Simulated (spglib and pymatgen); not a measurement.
# Ti$_{3}$Sn structure problem

Ti3Sn: hexagonal, a = 5.9122 Å, b = 5.9122 Å, c = 4.7562 Å, α = 90.00°, β = 90.00°, γ = 120.00°.

Task: Give the spacings of the planes (-1 -1 2) and (2 -1 3) and the angle between them.

Result: d(-1 -1 2) = 1.853 Å, d(2 -1 3) = 1.397 Å, angle between normals 57.4°; both lie in the zone [-1 7 3].

Task: Compute d for (211) and (3 -2 3) and their interplanar angle.

Result: d(211) = 1.793 Å, d(3 -2 3) = 1.226 Å, angle between normals 54.2°; both lie in the zone [5 -3 -7].

Task: Give the spacings of the planes (-1 1 1) and (-1 2 3) and the angle between them.

Result: d(-1 1 1) = 3.485 Å, d(-1 2 3) = 1.397 Å, angle between normals 22.4°; both lie in the zone [1 2 -1].

Coordinates from mp-21030 of the Materials Project (computed, not measured). Analysis: spglib and pymatgen, 0.01 Å.
